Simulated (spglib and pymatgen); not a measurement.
Dy2Re3Si5 in P4/mnc

Space group P4/mnc (No. 128); a = 10.9441 Å, b = 10.9441 Å, c = 5.5078 Å, α = 90.00°, β = 90.00°, γ = 90.00°

| atom | site | symmetry | x | y | z |
|---|---|---|---|---|---|
| Dy | 8h | m.. | 0.2376 | 0.0781 | 0.0000 |
| Si | 8g | ..2 | 0.1721 | 0.3279 | 0.2500 |
| Si | 4e | 4.. | 0.0000 | 0.0000 | 0.2473 |
| Si | 8h | m.. | 0.4736 | 0.1859 | 0.0000 |
| Re | 8h | m.. | 0.3524 | 0.3754 | 0.0000 |
| Re | 4d | 2.22 | 0.0000 | 0.5000 | 0.2500 |

List all atoms of the conventional cell.

40 atoms, in fractional coordinates:

```json
[
 {"atom": "Dy", "x": "0.0781", "y": "0.7624", "z": "0.0000"},
 {"atom": "Dy", "x": "0.2376", "y": "0.0781", "z": "0.0000"},
 {"atom": "Dy", "x": "0.2624", "y": "0.5781", "z": "0.5000"},
 {"atom": "Dy", "x": "0.4219", "y": "0.2624", "z": "0.5000"},
 {"atom": "Dy", "x": "0.5781", "y": "0.7376", "z": "0.5000"},
 {"atom": "Dy", "x": "0.7376", "y": "0.4219", "z": "0.5000"},
 {"atom": "Dy", "x": "0.7624", "y": "0.9219", "z": "0.0000"},
 {"atom": "Dy", "x": "0.9219", "y": "0.2376", "z": "0.0000"},
 {"atom": "Si", "x": "0.1721", "y": "0.3279", "z": "0.2500"},
 {"atom": "Si", "x": "0.1721", "y": "0.3279", "z": "0.7500"},
 {"atom": "Si", "x": "0.3279", "y": "0.8279", "z": "0.2500"},
 {"atom": "Si", "x": "0.3279", "y": "0.8279", "z": "0.7500"},
 {"atom": "Si", "x": "0.6721", "y": "0.1721", "z": "0.2500"},
 {"atom": "Si", "x": "0.6721", "y": "0.1721", "z": "0.7500"},
 {"atom": "Si", "x": "0.8279", "y": "0.6721", "z": "0.2500"},
 {"atom": "Si", "x": "0.8279", "y": "0.6721", "z": "0.7500"},
 {"atom": "Si", "x": "0.0000", "y": "0.0000", "z": "0.2473"},
 {"atom": "Si", "x": "0.0000", "y": "0.0000", "z": "0.7527"},
 {"atom": "Si", "x": "0.5000", "y": "0.5000", "z": "0.2527"},
 {"atom": "Si", "x": "0.5000", "y": "0.5000", "z": "0.7473"},
 {"atom": "Si", "x": "0.0264", "y": "0.6859", "z": "0.5000"},
 {"atom": "Si", "x": "0.1859", "y": "0.5264", "z": "0.0000"},
 {"atom": "Si", "x": "0.3141", "y": "0.0264", "z": "0.5000"},
 {"atom": "Si", "x": "0.4736", "y": "0.1859", "z": "0.0000"},
 {"atom": "Si", "x": "0.5264", "y": "0.8141", "z": "0.0000"},
 {"atom": "Si", "x": "0.6859", "y": "0.9736", "z": "0.5000"},
 {"atom": "Si", "x": "0.8141", "y": "0.4736", "z": "0.0000"},
 {"atom": "Si", "x": "0.9736", "y": "0.3141", "z": "0.5000"},
 {"atom": "Re", "x": "0.1246", "y": "0.1476", "z": "0.5000"},
 {"atom": "Re", "x": "0.1476", "y": "0.8754", "z": "0.5000"},
 {"atom": "Re", "x": "0.3524", "y": "0.3754", "z": "0.0000"},
 {"atom": "Re", "x": "0.3754", "y": "0.6476", "z": "0.0000"},
 {"atom": "Re", "x": "0.6246", "y": "0.3524", "z": "0.0000"},
 {"atom": "Re", "x": "0.6476", "y": "0.6246", "z": "0.0000"},
 {"atom": "Re", "x": "0.8524", "y": "0.1246", "z": "0.5000"},
 {"atom": "Re", "x": "0.8754", "y": "0.8524", "z": "0.5000"},
 {"atom": "Re", "x": "0.0000", "y": "0.5000", "z": "0.2500"},
 {"atom": "Re", "x": "0.0000", "y": "0.5000", "z": "0.7500"},
 {"atom": "Re", "x": "0.5000", "y": "0.0000", "z": "0.2500"},
 {"atom": "Re", "x": "0.5000", "y": "0.0000", "z": "0.7500"}
]
```

Structure: Materials Project mp-1196838, relaxed with DFT. Analysis: spglib and pymatgen, 0.01 Å.
